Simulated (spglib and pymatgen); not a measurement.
## CaZn$_{13}$: a form to analyse

Given:

```
CELL_PARAMETERS angstrom
      0.00000     6.02113     6.02113
      6.02113     0.00000     6.02113
      6.02113     6.02113     0.00000
ATOMIC_POSITIONS crystal
  Ca 0.25000 0.25000 0.25000
  Ca 0.75000 0.75000 0.75000
  Zn 0.20022 0.79978 0.55968
  Zn 0.79978 0.20022 0.44032
  Zn 0.05968 0.94032 0.29978
  Zn 0.94032 0.05968 0.70022
  Zn 0.44032 0.55968 0.79978
  Zn 0.55968 0.44032 0.20022
  Zn 0.70022 0.29978 0.94032
  Zn 0.29978 0.70022 0.05968
  Zn 0.55968 0.20022 0.79978
  Zn 0.44032 0.79978 0.20022
  Zn 0.29978 0.05968 0.94032
  Zn 0.70022 0.94032 0.05968
  Zn 0.79978 0.44032 0.55968
  Zn 0.20022 0.55968 0.44032
  Zn 0.94032 0.70022 0.29978
  Zn 0.05968 0.29978 0.70022
  Zn 0.79978 0.55968 0.20022
  Zn 0.20022 0.44032 0.79978
  Zn 0.94032 0.29978 0.05968
  Zn 0.05968 0.70022 0.94032
  Zn 0.55968 0.79978 0.44032
  Zn 0.44032 0.20022 0.55968
  Zn 0.29978 0.94032 0.70022
  Zn 0.70022 0.05968 0.29978
  Zn 0.00000 0.00000 0.00000
  Zn 0.50000 0.50000 0.50000
```

Problem. What is the symmetry of this crystal? Give space group, standard cell and sites.

Solution. Cubic, point group m-3m, Pearson symbol cF112; the primitive cell holds 28 atoms. Sites, in one of the equivalent choices of origin:

Space group Fm-3c (No. 226); a = 12.042 Å, b = 12.042 Å, c = 12.042 Å, α = 90.00°, β = 90.00°, γ = 90.00°

```
atom  site  symmetry       x       y       z
----  ----  --------  ------  ------  ------
Ca      8a       432  0.2500  0.2500  0.2500
Zn     96i       m..  0.0000  0.1797  0.1200
Zn      8b      m-3.  0.0000  0.0000  0.0000
```

Structure: Materials Project mp-672227, relaxed with DFT. Analysis: spglib and pymatgen, 0.01 Å.
